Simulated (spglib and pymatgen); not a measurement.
An unreduced description of a crystal follows.

```cif
data_AlCrF5
_chemical_formula_sum 'Al1 Cr1 F5'
_space_group_name_H-M_alt 'P 1'
_space_group_IT_number 1
_cell_length_a 5.17148
_cell_length_b 9.69609
_cell_length_c 7.46027
_cell_angle_alpha 140.301
_cell_angle_beta 43.839
_cell_angle_gamma 159.629
loop_
_space_group_symop_operation_xyz
  'x, y, z'
loop_
_atom_site_label
_atom_site_type_symbol
_atom_site_fract_x
_atom_site_fract_y
_atom_site_fract_z
_atom_site_occupancy
Al1 Al 0.13700 0.59821 0.61641 1
Cr1 Cr 0.13700 0.59821 0.11641 1
F1 F 0.13700 0.59821 0.85581 1
F2 F 0.13700 0.59821 0.37701 1
F3 F 0.13700 0.09821 0.61641 1
F4 F 0.13700 0.30641 0.32461 1
F5 F 0.13700 0.89001 0.90821 1
```

Question: Determine the space group and list the independent atoms.

Answer: Orthorhombic, point group mmm, Pearson symbol oI14; the primitive cell holds 7 atoms. Sites, in one of the equivalent choices of origin:

Space group Immm (No. 71); a = 3.6004 Å, b = 6.1934 Å, c = 7.4603 Å, α = β = γ = 90.00°

```json
[
 {"atom": "Al", "site": "2c", "symmetry": "mmm", "x": "0.0000", "y": "0.0000", "z": "0.5000"},
 {"atom": "Cr", "site": "2a", "symmetry": "mmm", "x": "0.0000", "y": "0.0000", "z": "0.0000"},
 {"atom": "F", "site": "4h", "symmetry": "m2m", "x": "0.5000", "y": "0.2082", "z": "0.0000"},
 {"atom": "F", "site": "4i", "symmetry": "mm2", "x": "0.0000", "y": "0.0000", "z": "0.2606"},
 {"atom": "F", "site": "2d", "symmetry": "mmm", "x": "0.0000", "y": "0.5000", "z": "0.0000"}
]
```

The structure is the DFT-relaxed one (GGA, GGA+U or r2SCAN) of Materials Project entry mp-1262600. By spglib and pymatgen, symprec 0.01 Å.
